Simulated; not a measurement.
# 2H-HfCl2 bilayer (AA) in a perpendicular field, part 3 of 4

Wanted: the out-of-plane response of the 2H-HfCl2 bilayer (AA). A positive field points along +c.

Plane-wave DFT, PBE-D3(BJ), built-in PAW (the session's first sound run).

So far. Step 8 (Atoms held, field 0.3 V/Å): The dipole is 0.158 e·Å, and the gap 0.381 eV.

## Step 9: Response, atoms held

This step: plane-wave DFT, PBE-D3(BJ), built-in PAW; response to a field along the normal, atoms held.

The dipoles give the slope, and the difference of two potentials shows where the field is screened.

This step gave:

```yaml
equivalent_conductor_thickness_p_eps_0ae: 9.877 Å
distance_between_the_outer_atoms: 10.43 Å
```

Dipole of the cell against applied field:

```csv
applied field (V/Å),dipole of the cell (e·Å)
-0.050,-0.0260
0.000,2.2e-7
0.050,0.0260
0.100,0.0520
0.200,0.104
0.300,0.158
```

Local field over the applied field, running mean. From the potentials at -0.05 and 0.05 V/Å; running mean over 2.5 Å. Local field over applied field against z:

z (Å), local field over applied field and a bar from the least value:
```
      4.5      0.999 ##############################
      5.0      0.997 ##############################
      5.5      0.992 ##############################
      6.0      0.979 #############################
      6.5      0.943 ############################
      7.0      0.858 #########################
      7.5      0.717 ####################
      8.0      0.547 ###############
      8.5      0.380 #########
      9.0      0.245 ####
      9.5      0.154 #
     10.0      0.120 
     10.5      0.122 
     11.0      0.121 
     11.5      0.117 
     12.0      0.149 #
     12.5      0.238 ####
     13.0      0.361 ########
     13.5      0.489 #############
     14.0      0.569 ###############
     14.5      0.563 ###############
     15.0      0.472 ############
     15.5      0.342 ########
     16.0      0.223 ####
     16.5      0.141 #
     17.0      0.116 
     17.5      0.121 
     18.0      0.121 
     18.5      0.122 
     19.0      0.164 ##
     19.5      0.262 #####
     20.0      0.402 ##########
     20.5      0.572 ################
     21.0      0.740 #####################
     21.5      0.874 ##########################
     22.0      0.950 ############################
     22.5      0.982 #############################
     23.0      0.993 ##############################
     23.5      0.998 ##############################
     24.0      0.999 ##############################
```

The induced electron density oscillates, so the rows of the table below give means over windows of 1 Å about each position, cut where the curve ends. Its maxima inside the range that stand out by 2 % of the span (Å: e/Å³ per V/Å): 8.1: 0.00368, 10.4: 7.2e-4, 11.7: 8.4e-4, 15.1: 0.00348, 17.3: 6.1e-4, 18.7: 9.5e-4. Its minima: 9.8: -9.5e-4, 11.1: -6.1e-4, 13.3: -0.00348, 16.7: -8.4e-4, 18.1: -7.2e-4, 20.3: -0.00368.

Electrons, planar mean, per unit field. Induced electron density against z; means over each step:

z (Å), induced electron density (e/Å³ per V/Å) and a bar from the least value:
```
        5    0.00001 ##############
        6    0.00011 ###############
        7    0.00084 ###################
        8    0.00301 ##############################
        9    0.00106 ####################
       10   -0.00018 #############
       11   -0.00009 ##############
       12    0.00010 ###############
       13   -0.00250 #
       14   -0.00095 #########
       15    0.00274 #############################
       16    0.00088 ###################
       17   -0.00013 ##############
       18   -0.00019 #############
       19    0.00006 ###############
       20   -0.00272 
       21   -0.00176 #####
       22   -0.00027 #############
       23   -0.00004 ##############
       24   -0.00001 ##############
```

The smaller of the gaps on the path and on the k-mesh, counted as 0 under 0.03 eV. Gap against applied field:

```csv
applied field (V/Å),gap (eV)
-0.050,0.794
0.000,0.843
0.050,0.794
0.100,0.719
0.200,0.546
0.300,0.381
```

By hand: between -0.05 and 0.05 V/Å the dipole changes by 0.05196 e·Å, a slope of 0.5196 e·Å²/V. A perfect conductor of thickness t has p = ε₀AEt, so t = 180.95 × 0.5196 / 9.522 = 9.87 Å (e/ε₀ = 180.95 V·Å, A in Å²).

The induced dipole is that of a conductor 9.88 Å thick.

## Step 10: Relaxing in the field, field 0.1 V/Å

This step: plane-wave DFT, PBE-D3(BJ), built-in PAW.

Now the atoms may follow the field. A weak field makes forces of meV/Å to tens of meV/Å, so the force tolerance is set well below the usual one.

input.yaml

```yaml
crystal:
  lattice:
    - [3.3158004724, 0.0, 0.0]
    - [-1.6579002362, 2.871567443, 0.0]
    - [0.0, 0.0, 28.4277885502]
  atoms:
    - { symbol: Cl, position: [0.3333333333, 0.6666666667, 0.316591633] }
    - { symbol: Hf, position: [0.0, 0.0, 0.3776760485] }
    - { symbol: Cl, position: [0.3333333333, 0.6666666667, 0.4386368382] }
    - { symbol: Cl, position: [0.3333333333, 0.6666666667, 0.5613631618] }
    - { symbol: Hf, position: [0.0, 0.0, 0.6223239515] }
    - { symbol: Cl, position: [0.3333333333, 0.6666666667, 0.683408367] }
kpoints:
  mp_grid: { grid: [12, 12, 1] }
hamiltonian:
  xc: pbe
  dispersion: d3bj
scf:
  occupations: { method: fermi_dirac, width: 0.05 }
  convergence: { dr2_threshold: 1.0e-10 }
efield:
  axis: 3
  dipole_correction: true
  ramp_position: 0.955
  ramp_width: 0.0901
  amplitude: 0.1
relax:
  f_tol: 0.001
  max_steps: 60
output:
  write_potential: true
  write_density: true
  volumetric_format: npy
```

Started as:

```sh
dft run input.yaml --threads 4 --pin off --max-ram 6144MiB --backend cpu --events-out ev --progress --plain --runs-dir out
```

Numbers of over 12 decimals in the logs are rounded to 6 here.

The program printed:

```text
[...]
Crystal: 6 atoms, lattice volume = 270.676 Å³
Basis set: ecut = 420 eV, 5387 PW (Γ), exchange–correlation on 48×48×384 points (8 copies of the dense FFT grid, shifted against one another)
Bands: 48, of which v1, the nominal top of the filled ones, is band 40 counted from 1 (39 counted from 0)
Symmetry: 6 space group operations
k-points: 19 of 144 (time reversal used)
[...]
SCF iter  13: F=-35771.252081 eV  HF=-35771.252081 eV  |F-HF|=5.82e-11  |Δ(HF+E_count)|=  8.00e-11  Δρ=6.09e-8  dr2=9.08e-12  ethr=1.00e-12  p=0.052 e·Å  D=3.48e-2 V/Å  ΔV_dip=-0.99 eV  dr2_dipole=8.93e-15  V_vac-E_F(+/−)=4.01/2.48 eV  ⟨swp⟩=7.3  Hψ=5258  notcnv=0
SCF 1 converged in 13 iterations: F = -35771.252081 eV  dr2 = 9.08e-12
[...]
relax step   1: F+E_penalty+E_count = -35771.25208082 eV  Δ(F+E_penalty+E_count) = +0.000e0 eV  max|allowed force component| = 2.779e-2 eV/Å  Δτ_max = 0.0000 Å  (13 SCF iters, accepted)
[...]
SCF iter   7: F=-35771.252106 eV  HF=-35771.252106 eV  |F-HF|=4.37e-11  |Δ(HF+E_count)|=  2.18e-11  Δρ=1.41e-7  dr2=6.94e-11  ethr=1.00e-12  p=0.053 e·Å  D=3.54e-2 V/Å  ΔV_dip=-1.01 eV  dr2_dipole=2.37e-13  V_vac-E_F(+/−)=4.00/2.49 eV  ⟨swp⟩=6.1  Hψ=5885  notcnv=0
SCF 2 converged in 7 iterations: F = -35771.252106 eV  dr2 = 6.94e-11
[...]
relax step   2: F+E_penalty+E_count = -35771.25210637 eV  Δ(F+E_penalty+E_count) = -2.556e-5 eV  max|allowed force component| = 1.401e-2 eV/Å  Δτ_max = 0.0032 Å  (7 SCF iters, accepted)
SCF iter   1: F=—  HF=-35771.252159 eV  |F-HF|=—  |Δ(HF+E_count)|=         —  Δρ=7.84e-5  dr2=1.01e-5  ethr=2.29e-7  p=0.053 e·Å  D=3.54e-2 V/Å  ΔV_dip=-1.01 eV  dr2_dipole=1.71e-6  V_vac-E_F(+/−)=4.00/2.49 eV  ⟨swp⟩=2.0  Hψ=1782  notcnv=0  defer=39
[...]
SCF iter   7: F=-35771.252116 eV  HF=-35771.252116 eV  |F-HF|=9.46e-11  |Δ(HF+E_count)|=  2.18e-11  Δρ=7.02e-8  dr2=1.94e-11  ethr=1.00e-12  p=0.053 e·Å  D=3.52e-2 V/Å  ΔV_dip=-1.00 eV  dr2_dipole=5.17e-15  V_vac-E_F(+/−)=4.00/2.48 eV  ⟨swp⟩=6.1  Hψ=5505  notcnv=0
SCF 3 converged in 7 iterations: F = -35771.252116 eV  dr2 = 1.94e-11
relax step   3: F+E_penalty+E_count = -35771.25211572 eV  Δ(F+E_penalty+E_count) = -9.351e-6 eV  max|allowed force component| = 3.639e-4 eV/Å  Δτ_max = 0.0016 Å  (7 SCF iters, accepted)
[...]
the band table was solved once a step of the walk had ended and its energy, with any forces and stress, was formed, with the checks that follow a solve (4331 applications of the Hamiltonian). They found nothing against the state; the energy, forces and stress were not computed again (output.eigenvalues in the input reference)
SCF converged after 7 iterations
Free energy (F): -35771.252116 eV
[...]
Internal energy: -35771.252083 eV  (E = F + TS)
E sigma→0 (E₀):  -35771.252099 eV
Entropy (-TS):   -0.000033 eV (-0.006 meV/atom)
Fermi energy:    3.980629 eV
Dipole field:    D = 0.035216 V/Å  (p = 0.052678 e·Å, saw-weighted, corrected)
Work function:   not extracted (applied field tilts the vacuum); planar V_es + V_field profile in the machine report
[...]
--- Forces (eV/Å), atoms counted from 1 ---
  atom   1  Cl    -0.00000000     0.00000000     0.00009049
  atom   2  Hf    -0.00000000    -0.00000000    -0.00009588
  atom   3  Cl     0.00000000     0.00000000    -0.00022158
  atom   4  Cl     0.00000000     0.00000000     0.00036383
  atom   5  Hf    -0.00000000    -0.00000000    -0.00022601
  atom   6  Cl     0.00000000     0.00000000     0.00008873
  max |Σ_I F_I| component: 4.25e-7 eV/Å
--- Band table (eV; the first three rows and the last of 19) ---
  k-point 0: bands = [... 36 lower, -0.7420, -0.7420, 2.4777, 2.8446, 4.8136, 4.8136, 5.0092, 5.0092, ... 4 higher]
  k-point 1: bands = [... 36 lower, -0.9305, -0.8311, 2.5222, 2.8522, 4.6613, 4.8702, 4.9199, 5.1155, ... 4 higher]
  k-point 2: bands = [... 36 lower, -1.0725, -1.0032, 2.5574, 2.8031, 4.4715, 4.7543, 5.2563, 5.4518, ... 4 higher]
  k-point 18: bands = [... 36 lower, -2.2362, -1.8888, 3.4515, 3.6470, 5.7775, 6.0844, 6.1205, 6.3145, ... 4 higher]
--- Relaxed structure (3 steps of the walk, 3 accepted, 0 SCFs on fresh bases) ---
  F+E_penalty+E_count = -35771.25211572 eV   max|allowed force component| = 3.639e-4 eV/Å
  atoms:
    - { symbol: Cl, position: [0.333333, 0.666667, 0.316552] }
    - { symbol: Hf, position: [0, -2.878355989888598e-17, 0.377684] }
    - { symbol: Cl, position: [0.333333, 0.666667, 0.438608] }
    - { symbol: Cl, position: [0.333333, 0.666667, 0.561363] }
    - { symbol: Hf, position: [0, -2.878355989888598e-17, 0.622380] }
    - { symbol: Cl, position: [0.333333, 0.666667, 0.683413] }
```

The job ended after 14 s (4 threads of Arm Neoverse V2, shared host; peak memory 0.66 GiB).

No atom moved by 0.005 Å in the relaxation.

Numbers from this step:

* dipole along the normal: 0.05268 e·Å

The relaxation took 3 steps and lowered the energy by 3.5e-5 eV; the largest force on the free atoms ends at 3.6e-4 eV/Å.

The dipole is 0.0527 e·Å, and the gap on the mesh 0.776 eV.

## Step 11: Relaxing in the field, field -0.1 V/Å

The opposite sign, again from the field-free geometry; the difference of the two cancels what relaxes without a field.

input.yaml: that of step 10 with these lines changed.

```diff
@@ -25,3 +25,3 @@
   ramp_width: 0.0901
-  amplitude: 0.1
+  amplitude: -0.1
 relax:
```

The program printed:

```text
[...]
Crystal: 6 atoms, lattice volume = 270.676 Å³
Basis set: ecut = 420 eV, 5387 PW (Γ), exchange–correlation on 48×48×384 points (8 copies of the dense FFT grid, shifted against one another)
Bands: 48, of which v1, the nominal top of the filled ones, is band 40 counted from 1 (39 counted from 0)
Symmetry: 6 space group operations
k-points: 19 of 144 (time reversal used)
[...]
F+E_penalty+E_count = -35771.25211573 eV   max|allowed force component| = 3.638e-4 eV/Å
  atoms:
    - { symbol: Cl, position: [0.333333, 0.666667, 0.316587] }
    - { symbol: Hf, position: [0, -2.878355989888598e-17, 0.377620] }
    - { symbol: Cl, position: [0.333333, 0.666667, 0.438637] }
    - { symbol: Cl, position: [0.333333, 0.666667, 0.561392] }
    - { symbol: Hf, position: [0, -2.878355989888598e-17, 0.622316] }
    - { symbol: Cl, position: [0.333333, 0.666667, 0.683448] }
[key lines of the parts left out:]
SCF converged after 7 iterations
Free energy (F): -35771.252116 eV
Fermi energy:    3.980813 eV
Dipole field:    D = -0.035216 V/Å  (p = -0.052678 e·Å, saw-weighted, corrected)
```

It took 14 s on 4 threads; peak memory 0.66 GiB; 54 s of CPU time.

No atom moved by 0.005 Å in the relaxation.

Numbers from this step:

```yaml
dipole_along_the_normal: -0.05268 e·Å
```

The relaxation took 3 steps and lowered the energy by 3.5e-5 eV; the largest force on the free atoms ends at 3.6e-4 eV/Å.

The dipole is -0.0527 e·Å, and the gap on the mesh 0.776 eV.

## Step 12: Response, atoms relaxed

This step: plane-wave DFT, PBE-D3(BJ), built-in PAW; response to a field along the normal, atoms relaxed.

The same analysis on the two relaxed runs holds the ionic part too; their mesh is coarser, so small differences from the held value can come from that.

Numbers from this step:

| Property | Result |
| --- | --- |
| equivalent conductor thickness p/(ε₀AE) | 10.01 Å |

Dipole of the cell against applied field:

```csv
applied field (V/Å),dipole of the cell (e·Å)
-0.1000,-0.0527
0.1000,0.0527
```

Local field over the applied field, running mean. From the potentials at -0.1 and 0.1 V/Å; running mean over 2.5 Å. The local field over applied field by z:

z (Å), local field over applied field and a bar:
```
      4.5      0.999 ##############################
      5.0      0.997 ##############################
      5.5      0.992 ##############################
      6.0      0.978 #############################
      6.5      0.939 ############################
      7.0      0.834 #########################
      7.5      0.704 #####################
      8.0      0.580 #################
      8.5      0.442 #############
      9.0      0.288 #########
      9.5      0.162 #####
     10.0      0.063 ##
     10.5      0.004 
     11.0      0.004 
     11.5      0.061 ##
     12.0      0.155 #####
     12.5      0.284 #########
     13.0      0.418 #############
     13.5      0.513 ###############
     14.0      0.537 ################
     14.5      0.539 ################
     15.0      0.502 ###############
     15.5      0.401 ############
     16.0      0.261 ########
     16.5      0.143 ####
     17.0      0.047 #
     17.5      0.001 
     18.0      0.008 
     18.5      0.078 ##
     19.0      0.175 #####
     19.5      0.313 #########
     20.0      0.463 ##############
     20.5      0.598 ##################
     21.0      0.722 ######################
     21.5      0.854 ##########################
     22.0      0.947 ############################
     22.5      0.981 #############################
     23.0      0.993 ##############################
     23.5      0.998 ##############################
     24.0      0.999 ##############################
```

Electrons, planar mean, per unit field. The induced electron density by z:

```csv
z (Å),induced electron density (e/Å³ per V/Å)
4.5,4.7e-6
5.0,1.3e-5
5.5,3.4e-5
6.0,9.6e-5
6.5,2.7e-4
7.0,7.7e-4
7.5,0.00214
8.0,0.00507
8.5,0.00535
9.0,9.5e-4
9.5,-0.00499
10.0,-0.0187
10.5,-0.0394
11.0,0.0405
11.5,0.0165
12.0,0.00396
12.5,-8.7e-4
13.0,-0.00508
13.5,-0.00422
14.0,-0.00110
14.5,0.00148
15.0,0.00470
15.5,0.00431
16.0,5.9e-4
16.5,-0.00488
17.0,-0.0211
17.5,-0.0343
18.0,0.0420
18.5,0.0141
19.0,0.00390
19.5,-0.00121
20.0,-0.00613
20.5,-0.00457
21.0,-0.00185
21.5,-6.6e-4
22.0,-2.3e-4
22.5,-8.2e-5
23.0,-3.0e-5
23.5,-1.1e-5
24.0,-4.1e-6
```

The induced dipole is that of a conductor 10.01 Å thick.

## Step 13: With spin-orbit coupling, k-mesh 12×12×1

This step: plane-wave DFT, PBE, fully relativistic PAW with spin-orbit coupling.

Heavy atoms split their bands by spin-orbit coupling, so this run uses fully relativistic files and two-component states.

input.yaml, the sections that differ from step 11:

```yaml
kpoints:
  mp_grid: { grid: [12, 12, 1] }
  band_path: { path: [[0, 0, 0], [0.12, 0, 0]], npoints: 24 }
hamiltonian:
  xc: pbe
  pseudopotentials: { kind: paw_fr }
magnetization:
  noncollinear: true
  spin_orbit: true
scf:
  occupations: { method: fermi_dirac, width: 0.05 }
  convergence: { dr2_threshold: 1.0e-09 }
efield:
  axis: 3
  dipole_correction: true
  ramp_position: 0.97
  ramp_width: 0.06
  amplitude: 0
# crystal, output: as in step 11
# relax: removed
```

The program printed:

```text
[...]
non-collinear run that drives no moment, with spin-orbit: no starting moment large enough to seed its density (crystal.atoms[].spin), no starting occupations that ask for one, no magnetisation constraint and no magnetic field, so the semilocal B_xc is pinned to zero
Crystal: 6 atoms, lattice volume = 270.676 Å³
Basis set: ecut = 420 eV, 5387 PW (Γ)
Bands: 96, of which v1, the nominal top of the filled ones, is band 80 counted from 1 (79 counted from 0)
Symmetry: 6 space group operations + 6 with time reversal
k-points: 19 of 144 (time reversal used)
Projection manifold: j_resolved (fully-relativistic pseudo-atomic orbitals)
[...]
SCF iter   1: F=—  HF=-35807.650195 eV  |F-HF|=—  |Δ(HF+E_count)|=         —  Δρ=2.23e-2  dr2=2.48e0  dr2_m=0.00e0 (ungated)  ethr=3.01e-3  |M|=0.00e0 ∫|m|=0.00e0 μB  |m|>n=0.0e0 m-floor=0.0e0 τ_xc=0.0e0  β_m=0.30  p=0.000 e·Å  D=1.22e-13 V/Å  ΔV_dip=-0.00 eV  dr2_dipole=2.02e-9  V_vac-E_F(+/−)=4.88/4.88 eV  ⟨swp⟩=1.0  Hψ=11075  notcnv=0
[...]
spin=Noncollinear: Resta preconditioning applied to the charge; magnetization (m_x, m_y, m_z) channels mix plain (no charge-response kernel on spin).
SCF iter   2: F=—  HF=-35807.244470 eV  |F-HF|=—  |Δ(HF+E_count)|=   4.06e-1  Δρ=1.58e-2  dr2=1.11e0  dr2_m=0.00e0 (ungated)  ethr=3.01e-3  |M|=0.00e0 ∫|m|=0.00e0 μB  |m|>n=0.0e0 m-floor=0.0e0 τ_xc=0.0e0  β_m=0.61  p=-0.000 e·Å  D=-9.57e-6 V/Å  ΔV_dip=0.00 eV  dr2_dipole=2.06e-9  V_vac-E_F(+/−)=4.33/4.33 eV  ⟨swp⟩=2.0  Hψ=2049  notcnv=0
[...]
SCF iter  12: F=-35807.024232 eV  HF=-35807.024232 eV  |F-HF|=5.68e-10  |Δ(HF+E_count)|=  3.49e-10  Δρ=2.57e-7  dr2=1.98e-10  dr2_m=0.00e0 (ungated)  ethr=1.25e-12  |M|=0.00e0 ∫|m|=0.00e0 μB  |m|>n=0.0e0 m-floor=0.0e0 τ_xc=0.0e0  p=0.000 e·Å  D=6.18e-9 V/Å  ΔV_dip=-0.00 eV  dr2_dipole=2.75e-14  V_vac-E_F(+/−)=3.30/3.30 eV  ⟨swp⟩=12.8  Hψ=7903  notcnv=0
SCF 1 converged in 12 iterations: F = -35807.024232 eV  dr2 = 1.98e-10
[...]
SCF converged after 12 iterations
Magnetization: |M| = 0.0000 μB,  M = (+0.0000, +0.0000, +0.0000) μB
Absolute magnetization: 0.0000 μB (∫|m|)
  site 0: m = (+0.0000, +0.0000, +0.0000) μB, |m| = 0.0000 μB  (R = 1.07 Å)
  site 1: m = (+0.0000, +0.0000, +0.0000) μB, |m| = 0.0000 μB  (R = 1.07 Å)
  site 2: m = (+0.0000, +0.0000, +0.0000) μB, |m| = 0.0000 μB  (R = 1.07 Å)
  site 3: m = (+0.0000, +0.0000, +0.0000) μB, |m| = 0.0000 μB  (R = 1.07 Å)
  site 4: m = (+0.0000, +0.0000, +0.0000) μB, |m| = 0.0000 μB  (R = 1.07 Å)
  site 5: m = (+0.0000, +0.0000, +0.0000) μB, |m| = 0.0000 μB  (R = 1.07 Å)
Free energy (F): -35807.024232 eV
[...]
Internal energy: -35807.024215 eV  (E = F + TS)
E sigma→0 (E₀):  -35807.024223 eV
Entropy (-TS):   -0.000017 eV (-0.003 meV/atom)
Fermi energy:    3.956034 eV
Dipole field:    D = -0.000000 V/Å  (p = -0.000000 e·Å, saw-weighted, corrected)
Work function:   Φ+ = 3.2985 eV   Φ− = 3.2985 eV
[...]
--- Band table (eV; the first three rows and the last of 19) ---
  k-point 0: bands = [... 76 lower, 2.5113, 2.5113, 2.8209, 2.8209, 4.7344, 4.7344, 4.7583, 4.7583, ... 12 higher]
  k-point 1: bands = [... 76 lower, 2.5591, 2.5591, 2.8244, 2.8244, 4.6579, 4.6579, 4.7239, 4.7239, ... 12 higher]
  k-point 2: bands = [... 76 lower, 2.6087, 2.6087, 2.7590, 2.7590, 4.4888, 4.4888, 4.6845, 4.6845, ... 12 higher]
  k-point 18: bands = [... 76 lower, 3.5092, 3.5302, 3.5518, 3.5833, 5.6771, 5.8602, 5.8629, 6.0427, ... 12 higher]
```

Run time: 83 s. Hardware: 4 threads; peak memory 2.5 GiB; 5.4 min of CPU time.

This step gave:

- dipole along the normal: -2.78e-7 e·Å
- gap along the path: 1.742 eV
- smallest direct gap along the path: 1.754 eV
- gap, the smaller of path and mesh: 0.8308 eV

Electronic bands along the path, in eV, zero at the Fermi level of the run, which the smearing sets inside the gap:

```csv
point,band 77,band 78,band 79,band 80,band 81,band 82,band 83,band 84
Γ,-1.44,-1.44,-1.14,-1.14,0.78,0.78,0.80,0.80
halfway,-1.42,-1.42,-1.13,-1.13,0.74,0.74,0.79,0.79
end,-1.36,-1.36,-1.14,-1.14,0.61,0.61,0.73,0.73
```

The gap is 0.83 eV. The band edges sampled here don't span that gap, so no ionisation energy or affinity is read off.

## Step 14: Spin splitting near the zone centre, field 0

This step: plane-wave DFT, PBE, fully relativistic PAW with spin-orbit coupling; spin splitting near the zone centre.

Levels that meet at the zone centre are followed outwards; a split that grows in proportion to k gives the Rashba parameter as ΔE/2k.

Numbers from this step:

```
largest split over 2k that stays linear in k : 0 eV Å
```

Groups of levels that meet at the zone centre and whose split, tested at two k, grows in proportion to k or stays under 1 meV; groups that fail this test are left out. Spin splitting, by row:

```csv
level at the first point (eV from the Fermi level),states,split at k = 0.033 1/A (eV),split over 2k (eV Å)
-1.445,2,0,0
-1.135,2,0,0
0.7784,2,0,0
0.8022,2,0,0
1.118,2,0,0
1.142,2,0,0
1.455,2,0,0
1.605,2,0,0
1.954,2,0,0
1.964,2,1.00e-4,0
```

(Part 3 of 4 ends here.)

[Logs are printed without paths, hosts, clocks, repeated set-up lines and the standing remarks that a program may print on its own settings, such as how far it seeks lower states.]

[Hosts, paths, dates, database ids (printed as entryN), source tags and the programs' standing remarks are cut or masked in the printed files.]

[Maps of the electrostatic potential energy from the program leave out the sawtooth potential of an applied field or a dipole correction, so their vacuum need not be flat; planar profiles and work functions include it.]
